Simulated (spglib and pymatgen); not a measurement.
```cif
data_Cl12Er2Na6
_chemical_formula_sum 'Na6 Er2 Cl12'
_space_group_name_H-M_alt 'P21/c'
_space_group_IT_number 14
_space_group_name_Hall '-P 2ybc'
_cell_length_a 6.78428
_cell_length_b 7.21939
_cell_length_c 12.05280
_cell_angle_alpha 90.000
_cell_angle_beta 123.416
_cell_angle_gamma 90.000
loop_
_atom_site_label
_atom_site_type_symbol
_atom_site_symmetry_multiplicity
_atom_site_Wyckoff_symbol
_atom_site_fract_x
_atom_site_fract_y
_atom_site_fract_z
_atom_site_occupancy
Na1 Na 2 d 0.50000 0.00000 0.50000 1
Na2 Na 4 e 0.28387 0.42241 0.25813 1
Er1 Er 2 a 0.00000 0.00000 0.00000 1
Cl1 Cl 4 e 0.10058 0.06400 0.23993 1
Cl2 Cl 4 e 0.37993 0.17920 0.06490 1
Cl3 Cl 4 e 0.24648 0.69477 0.07811 1
```

**Question.** Treat the ions as point charges Na +1, Er +3, Cl -1: what are the Madelung potentials and the lattice sum per formula unit?

**Answer.** Ewald energy -75.27 eV per Na3ErCl6 (-7263 kJ/mol). Potentials: Na (2d) -10.49 V, Na (4e) -9.07 V, Er (2a) -21.94 V, Cl (4e at 0.101, 0.064, 0.240) 9.35 V, Cl (4e at 0.380, 0.179, 0.065) 9.47 V, Cl (4e at 0.246, 0.695, 0.078) 9.24 V (zero of potential: the cell average). This is the point-charge term alone, without repulsion, polarisation or covalency.

Coordinates from mp-28542 of the Materials Project (computed, not measured). Worked out with spglib and pymatgen to 0.01 Å.
